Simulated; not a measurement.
# How many bands does the GW gap of Ge2As4W (monolayer) need?, part 2 of 2

Wanted: a G0W0 gap for Ge2As4W (monolayer) that is converged in bands and cutoff, or an estimate of the limit.

G0W0 on LDA, plane waves, PAW; PAW set soft_1. Known limits of the many-body steps: not at the basis limit; coarse mesh for a sheet; no spin-orbit coupling.

So far. Step 2 (95 empty bands, screening to 19.5 eV): The gap on the mesh goes from 0.45 eV to 0.74 eV, a correction of +0.30 eV. The program marks an edge row as in doubt. Between the two edge states, bare exchange in place of the xc potential would open the gap by 3.40 eV, and correlation takes back 3.10 eV. Step 3 (269 empty bands, screening to 39 eV): Against the run with 6×6×1 mesh, 95 empty bands, screening to 19.5 eV, PAW set soft_1 files, the gap moves by +0.05 eV.

### Step 4. 580 empty bands, screening to 65 eV

input.yaml

```yaml
crystal:
  lattice:
    - [3.6098771035, 0.0, 0.0]
    - [-1.8049385518, 3.1262452762, 0.0]
    - [0.0, 0.0, 43.2]
  atoms:
    - { symbol: W, position: [0.0, 0.0, 0.5] }
    - { symbol: As, position: [0.3333333333, 0.6666666667, 0.5335697027] }
    - { symbol: As, position: [0.3333333333, 0.6666666667, 0.4664302973] }
    - { symbol: Ge, position: [0.3333333333, 0.6666666667, 0.5889312921] }
    - { symbol: Ge, position: [0.3333333333, 0.6666666667, 0.4110687079] }
    - { symbol: As, position: [0.6666666667, 0.3333333333, 0.6157689906] }
    - { symbol: As, position: [0.6666666667, 0.3333333333, 0.3842310094] }
  periodic: [true, true, false]
kpoints:
  mp_grid: { grid: [6, 6, 1] }
hamiltonian:
  xc: lda
  pseudopotentials: { kind: paw, paw: { folder: soft_1 }, xc_functional: pbe }
scf:
  occupations: { method: fixed }
  convergence: { dr2_threshold: 1.0e-10 }
gw:
  n_empty_bands: 580
  ecut_chi: 65.0
  qp_bands: [v2, c2]
  qp_kpoints: band_edges
  screening: { model: contour_deformation }
```

Started as:

```sh
dft run input.yaml --threads 8 --pin off --max-ram 17510MiB --backend cpu --events-out ev --progress --plain --runs-dir out
```

Numbers of over 12 decimals in the logs are rounded to 6 here.

Output:

```text
[...]
Crystal: 7 atoms, lattice volume = 487.528 Å³
Basis set: ecut = 420 eV, 9409 PW (Γ)
Bands: 62, of which v1, the nominal top of the filled ones, is band 51 counted from 1 (50 counted from 0)
Symmetry: 12 space group operations
[...]
k-points: 7 of 36 (time reversal used)
[...]
5    53     -3.6072   -14.1615    -3.9123   -18.9348  0.6247    -3.0243    -2.7461  root ?
     6    50     -6.8959   -15.4535     1.7133   -13.6386  0.6550    -6.9992    -6.9974  root
     6    51     -5.0552   -18.4434     0.0591   -18.7473  0.6606    -4.7058    -4.6922  root
     6    52     -4.6086   -14.9503    -3.2094   -18.6559  0.6555    -4.0625    -4.1125  root ?
     6    53     -4.2496   -12.3610    -3.3002   -16.5187  0.6783    -3.6368    -3.3921  root ?
[key lines of the parts left out:]
SCF converged after 14 iterations
Free energy (F): -37656.297058 eV
Fermi energy:    -5.055202 eV
```

It took 10 min on 8 threads of Arm Neoverse V2, shared host; peak memory 15 GiB.

This step gave:

| Quantity | Value |
| --- | --- |
| bands summed | 631 |
| plane waves in the screening matrix | 615 |
| G0W0 gap on the mesh | 0.5798 eV |
| k of the valence top | 0.3333, 0.3333, 0 |
| k of the conduction bottom | 0.3333, 0.3333, 0 |
| starting gap on the mesh | 0.4466 eV |
| least direct G0W0 gap on the computed points | 0.5798 eV |

Against the run with 6×6×1 mesh, 269 empty bands, screening to 39 eV, PAW set soft_1 files, the gap moves by −0.21 eV.

### Step 5. Changing the k mesh: 3×3×1 mesh, 269 empty bands, screening to 39 eV, PAW set soft_1 files

A second mesh at equal bands and cutoff isolates the sampling error. Bands and cutoff differ from the step before, so it is read against an earlier run that matches them.

Changes to input.yaml since step 4:

```diff
@@ -15,3 +15,3 @@
 kpoints:
-  mp_grid: { grid: [6, 6, 1] }
+  mp_grid: { grid: [3, 3, 1] }
 hamiltonian:
@@ -21,6 +21,5 @@
   occupations: { method: fixed }
-  convergence: { dr2_threshold: 1.0e-10 }
 gw:
-  n_empty_bands: 580
-  ecut_chi: 65.0
+  n_empty_bands: 269
+  ecut_chi: 39.0
   qp_bands: [v2, c2]
```

Output:

```text
[...]
Crystal: 7 atoms, lattice volume = 487.528 Å³
Basis set: ecut = 420 eV, 9409 PW (Γ)
Bands: 62, of which v1, the nominal top of the filled ones, is band 51 counted from 1 (50 counted from 0)
Symmetry: 12 space group operations
[...]
k-points: 3 of 9 (time reversal used)
[...]
1    52     -3.9734   -11.4656    -3.5183   -15.4202  0.6760    -3.4894    -3.5370  root
     1    53     -3.4868    -9.3792    -3.9890   -13.8342  0.6307    -3.0206    -3.0208  root
     2    50     -6.8671   -15.4859     2.1684   -13.6147  0.6409    -6.5815    -6.5699  root
     2    51     -4.9536   -19.1526     1.1800   -18.7062  0.6552    -4.2517    -4.2200  root
     2    52     -4.5657   -14.1683    -3.9095   -18.6318  0.6457    -3.8904    -4.0118  root ?
     2    53     -4.2160   -12.4362    -3.4826   -16.3957  0.6856    -3.6747    -3.7391  root
[key lines of the parts left out:]
SCF converged after 10 iterations
Free energy (F): -37655.374163 eV
Fermi energy:    -4.953607 eV
```

It took 33 s on 8 threads; peak memory 2.9 GiB.

Numbers from this step:

- bands summed: 320
- plane waves in the screening matrix: 253
- G0W0 gap on the mesh: 0.2082 eV
- k of the valence top: 0.3333, 0.3333, 0
- k of the conduction bottom: 0.3333, 0.3333, 0
- starting gap on the mesh: 0.3879 eV
- least direct G0W0 gap on the computed points: 0.2082 eV

Against the run with 6×6×1 mesh, 269 empty bands, screening to 39 eV, PAW set soft_1 files, the gap moves by −0.59 eV, while the start moved by −0.06 eV.

### Step 6. Side by side

Times are wall times on 8 threads of Arm Neoverse V2, shared host, good to a factor of about two.

```csv
mesh,files,frequency,bands summed,cutoff (eV),start (eV),G0W0 (eV),time,host memory (GiB)
6×6×1,PAW set soft_1,contour deformation,146,19.5,0.447,0.744,45 s,2.7
6×6×1,PAW set soft_1,contour deformation,320,39,0.447,0.794,2.1 min,6.3
6×6×1,PAW set soft_1,contour deformation,631,65,0.447,0.580,10 min,15
3×3×1,PAW set soft_1,contour deformation,320,39,0.388,0.208,33 s,2.9
```

How the two edges are built up, in eV (the quasiparticle level is the starting level plus Σx plus Σc less Vxc):

| run | edge | start | Σx | Σc | Vxc | Z | QP |
| --- | --- | --- | --- | --- | --- | --- | --- |
| 146 bands | valence top | -5.06 | -18.44 | 0.74 | -18.75 | 0.68 | -4.01 |
| 146 bands | conduction bottom | -4.61 | -14.95 | -2.36 | -18.66 | 0.67 | -3.27 |
| 320 bands | valence top | -5.06 | -18.44 | 0.33 | -18.75 | 0.67 | -4.42 |
| 320 bands | conduction bottom | -4.61 | -14.95 | -2.73 | -18.66 | 0.66 | -3.63 |
| 631 bands | valence top | -5.06 | -18.44 | 0.06 | -18.75 | 0.66 | -4.69 |
| 631 bands | conduction bottom | -4.61 | -14.95 | -3.21 | -18.66 | 0.66 | -4.11 |

### Step 7. Summary of results

| Quantity | Value |
| --- | --- |
| 146 bands, 19.5 eV | 0.744 eV |
| 320 bands, 39 eV | 0.794 eV |
| 631 bands, 65 eV | 0.580 eV |
| mesh and start | 6×6×1, LDA |

In words: From 146 to 631 bands the gap moves by −0.16 eV while the time grows 14-fold. Σc changes by −0.68 eV at the valence top and −0.85 eV at the conduction bottom, so the levels themselves move more than the gap between them. The gap turns back along the series, so no limit is drawn from it. On the 3×3×1 mesh in place of 6×6×1 the gap differs by −0.59 eV, of which −0.06 eV is already in the start. The mesh in the plane is coarse for a sheet; gap and any exciton binding can still move on denser ones. The many-body steps are scalar-relativistic: spin-orbit coupling is not in them. The program marks a band-edge row as in doubt, so the gap is less sure than its digits.

[Paths, hosts, dates, memory and timing lines, banners, echoed tables and standing remarks are left out of the program output.]

[Logs are printed without paths, hosts, clocks, repeated set-up lines and the standing remarks that a program may print on its own settings, such as how far it seeks lower states.]

[Runs of the session that timed out or met a known fault of the program may be left out.]

[Cells called generated may have been cut or substituted from an entry of the Crystallography Open Database or the Materials Project.]

[Hosts, paths, dates, database ids (printed as entryN), source tags and the programs' standing remarks are cut or masked in the printed files.]
